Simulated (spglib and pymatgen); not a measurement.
Space group Pm-3m (No. 221); a = b = c = 2.8776 Å, α = β = γ = 90.00°

| atom | site | symmetry | x | y | z |
|---|---|---|---|---|---|
| Ga | 1a | m-3m | 0.0000 | 0.0000 | 0.0000 |
| Ni | 1b | m-3m | 0.5000 | 0.5000 | 0.5000 |

All Ga atoms are moved by 0.15 Å along [100], the rest is kept.

Q: Which space group has the crystal after this change?

A: Tetragonal, point group 4mm (order 8, from 48), Pearson symbol tP2. (No energy is implied.) Sites in one of the equivalent settings:

Space group P4mm (No. 99); a = b = c = 2.878 Å, α = β = γ = 90.00°

```csv
atom,site,symmetry,x,y,z
Ga,1a,4mm,0.0000,0.0000,0.0521
Ni,1b,4mm,0.5000,0.5000,0.5000
```

Coordinates from mp-1941 of the Materials Project (computed, not measured). Worked out with spglib and pymatgen to 0.01 Å.
